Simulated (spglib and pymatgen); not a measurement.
Simulated powder pattern, Fe Kα, λ = 1.93735 Å (kinematic, ideal powder, no thermal factors, no anomalous dispersion; the 14 strongest lines at most, above 1 %, up to 2θ = 90°):

```tsv
2θ (°)	I/Imax (%)
31.26	100
34.58	11
37.10	9.0
44.25	46
45.33	26
55.17	17
59.07	12
63.25	14
65.20	7.6
69.48	5.8
73.29	12
80.42	6.1
81.43	6.0
82.20	7.1
```

To which candidate does the pattern belong?
(A) CdS, F-43m (No. 216), a = b = c = 5.8859 Å, α = β = γ = 90.00°
(B) TaS2, R3m, hexagonal axes (No. 160), a = b = 3.3376 Å, c = 18.9852 Å, α = β = 90.00°, γ = 120.00°
(C) RbS, P-62m (No. 189), a = b = 8.9102 Å, c = 6.0903 Å, α = β = 90.00°, γ = 120.00°
(D) TiS2, C2/m (No. 12), a = 5.9357 Å, b = 3.4270 Å, c = 11.2459 Å, α = γ = 90.00°, β = 95.54°

C, RbS, P-62m (No. 189), a = b = 8.9102 Å, c = 6.0903 Å, α = β = 90.00°, γ = 120.00°

Other candidates: TiS2, DFT-relaxed, Materials Project mp-1062030; CdS, DFT-relaxed, Materials Project mp-2469; TaS2, DFT-relaxed, Materials Project mp-10014.

Coordinates from mp-9062 of the Materials Project (computed, not measured). By spglib and pymatgen, symprec 0.01 Å.
